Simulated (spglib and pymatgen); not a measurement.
Simulated powder pattern, Fe Kα, λ = 1.93735 Å (kinematic, ideal powder, no thermal factors, no anomalous dispersion; the 14 strongest lines at most, above 1 %, up to 2θ = 90°):

```json
[
 {"2θ (°)": "15.75", "I/Imax (%)": "36"},
 {"2θ (°)": "31.00", "I/Imax (%)": "6.7"},
 {"2θ (°)": "34.95", "I/Imax (%)": "100"},
 {"2θ (°)": "45.00", "I/Imax (%)": "71"},
 {"2θ (°)": "48.53", "I/Imax (%)": "7.6"},
 {"2θ (°)": "55.14", "I/Imax (%)": "44"},
 {"2θ (°)": "57.72", "I/Imax (%)": "9.9"},
 {"2θ (°)": "58.71", "I/Imax (%)": "25"},
 {"2θ (°)": "66.46", "I/Imax (%)": "4.5"},
 {"2θ (°)": "66.97", "I/Imax (%)": "17"},
 {"2θ (°)": "73.82", "I/Imax (%)": "18"},
 {"2θ (°)": "75.13", "I/Imax (%)": "4.3"},
 {"2θ (°)": "76.48", "I/Imax (%)": "13"},
 {"2θ (°)": "84.78", "I/Imax (%)": "9.4"}
]
```

Task: Which structure gives this pattern?
A) Yb(CoGe)2, I4/mmm (No. 139), a = b = 3.9521 Å, c = 10.2639 Å, α = β = γ = 90.00°
B) Yb(AlGe)2, P-3m1 (No. 164), a = b = 4.1861 Å, c = 7.0710 Å, α = β = 90.00°, γ = 120.00°
C) Yb7Al5Ge8, C2/m (No. 12), a = 16.0680 Å, b = 4.2579 Å, c = 12.8566 Å, α = γ = 90.00°, β = 95.68°
D) YbAlGa, P6₃/mmc (No. 194), a = b = 4.5559 Å, c = 7.1523 Å, α = β = 90.00°, γ = 120.00°

Result: B, Yb(AlGe)2, P-3m1 (No. 164), a = b = 4.1861 Å, c = 7.0710 Å, α = β = 90.00°, γ = 120.00°

Other candidates: Yb(CoGe)2, DFT-relaxed, Materials Project mp-568902; YbAlGa, DFT-relaxed, Materials Project mp-1077295; Yb7Al5Ge8, DFT-relaxed, Materials Project mp-583724.

Structure: Materials Project mp-4041, relaxed with DFT. Analysis: spglib and pymatgen, 0.01 Å.
